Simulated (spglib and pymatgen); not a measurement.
Ce₃MnBi₅: one structure

A powder of Ce3MnBi5 is hexagonal.

Simulated powder pattern, Cu Kα, λ = 1.54184 Å (kinematic, ideal powder, no thermal factors, no anomalous dispersion; the 18 strongest lines at most, above 1 %, up to 2θ = 90°):

```tsv
2θ (°)	I/Imax (%)
27.73	12
28.99	27
29.86	17
32.22	100
32.98	64
33.75	98
47.91	32
50.87	17
51.39	15
51.96	27
53.22	16
57.28	11
64.05	13
65.40	10
67.70	16
79.23	9.7
80.53	8.2
89.55	10
```

Q: Assign Miller indices and find the cell.

A: Centring P, a = 9.4088 Å, b = 9.4088 Å, c = 6.4337 Å, α = 90.00°, β = 90.00°, γ = 120.00°. Lines: 27.73° (0002), 28.99° (2 1 -3 0), 29.86° (1 0 -1 2), 32.22° (2 1 -3 1), 32.98° (3 0 -3 0), 33.75° (1 1 -2 2), 47.91° (2 2 -4 2), 50.87° (3 2 -5 1), 51.39° (4 1 -5 0), 51.96° (2 1 -3 3), 53.22° (4 0 -4 2), 57.28° (0004), 64.05° (5 0 -5 2), 65.40° (5 1 -6 1), 67.70° (3 0 -3 4), 79.23° (5 2 -7 2), 80.53° (4 1 -5 4), 89.55° (5 3 -8 2)+(7 0 -7 2). The structure behind the pattern has space group P6₃/mcm (No. 193); the lines alone need not fix it.

Coordinates from mp-639263 of the Materials Project (computed, not measured). Analysis: spglib and pymatgen, 0.01 Å.
